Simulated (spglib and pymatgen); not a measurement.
Space group P-3m1 (No. 164); a = b = 5.8564 Å, c = 4.5821 Å, α = β = 90.00°, γ = 120.00°

```tsv
atom	site	symmetry	x	y	z
K	2d	3m.	0.6667	0.3333	0.3002
Sn	1a	-3m.	0.0000	0.0000	0.0000
F	6i	.m.	0.1639	0.3279	0.2348
```

The cell is strained by +3 % along [010]; perpendicular directions and fractional coordinates are kept.

Q: Which space group has the crystal after this change?

A: Monoclinic, point group 2/m (order 4, from 12), Pearson symbol mS18. Sites in one of the equivalent settings:

Space group C2/m (No. 12); a = 10.144 Å, b = 6.032 Å, c = 4.582 Å, α = β = γ = 90.00°

```
atom  site  symmetry       x       y       z
----  ----  --------  ------  ------  ------
K       4i         m  0.3333  0.0000  0.3002
Sn      2a       2/m  0.0000  0.0000  0.0000
F       4i         m  0.1640  0.0000  0.7652
F       8j         1  0.0820  0.2459  0.2348
```

The structure is the DFT-relaxed one (GGA, GGA+U or r2SCAN) of Materials Project entry mp-1205971. Worked out with spglib and pymatgen to 0.01 Å.
